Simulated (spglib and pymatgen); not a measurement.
Space group P6₃/mmc (No. 194); a = 4.865 Å, b = 4.865 Å, c = 7.906 Å, α = 90.00°, β = 90.00°, γ = 120.00°

| atom | site | symmetry | x | y | z |
|---|---|---|---|---|---|
| Ta | 4f | 3m. | 0.6667 | 0.3333 | 0.0577 |
| Fe | 6h | mm2 | 0.1693 | 0.3386 | 0.2500 |
| Fe | 2a | -3m. | 0.0000 | 0.0000 | 0.0000 |

**Question.** Generate every atomic position in the conventional cell.

**Answer.** 12 atoms, in fractional coordinates:

```tsv
atom	x	y	z
Ta	0.3333	0.6667	0.5577
Ta	0.3333	0.6667	0.9423
Ta	0.6667	0.3333	0.0577
Ta	0.6667	0.3333	0.4423
Fe	0.1693	0.3386	0.2500
Fe	0.1693	0.8307	0.2500
Fe	0.3386	0.1693	0.7500
Fe	0.6614	0.8307	0.2500
Fe	0.8307	0.1693	0.7500
Fe	0.8307	0.6614	0.7500
Fe	0.0000	0.0000	0.0000
Fe	0.0000	0.0000	0.5000
```

Coordinates from mp-568077 of the Materials Project (computed, not measured). By spglib and pymatgen, symprec 0.01 Å.
